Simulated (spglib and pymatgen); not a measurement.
# Sr6Mg23 structure problem

A powder of Sr6Mg23 is cubic.

Simulated powder pattern, Cu Kα, λ = 1.54184 Å (kinematic, ideal powder, no thermal factors, no anomalous dispersion; the 18 strongest lines at most, above 1 %, up to 2θ = 90°):

| 2θ (°) | I/Imax (%) |
|---|---|
| 20.70 | 40 |
| 23.95 | 26 |
| 26.14 | 31 |
| 29.44 | 38 |
| 31.27 | 100 |
| 34.13 | 98 |
| 36.27 | 20 |
| 43.49 | 23 |
| 46.96 | 19 |
| 50.25 | 26 |
| 52.23 | 31 |
| 53.39 | 16 |
| 56.40 | 9.4 |
| 61.09 | 11 |
| 62.14 | 19 |
| 64.90 | 22 |
| 73.16 | 11 |
| 87.89 | 13 |

Task: Index the lines and give the lattice centring and cell parameters.

Result: Centring F, a = b = c = 14.862 Å, α = β = γ = 90.00°. Lines: 20.70° (222), 23.95° (400), 26.14° (331), 29.44° (422), 31.27° (511)+(333), 34.13° (440), 36.27° (600)+(442), 43.49° (551)+(711), 46.96° (731)+(553), 50.25° (733), 52.23° (822)+(660), 53.39° (555)+(751), 56.40° (753)+(911), 61.09° (844), 62.14° (933)+(771), 64.90° (951)+(773), 73.16° (882)+(10 4 4), 87.89° (11 7 3)+(13 3 1). The structure behind the pattern has space group Fm-3m (No. 225); the lines alone need not fix it.

The structure is the DFT-relaxed one (GGA, GGA+U or r2SCAN) of Materials Project entry mp-30782. Analysis: spglib and pymatgen, 0.01 Å.
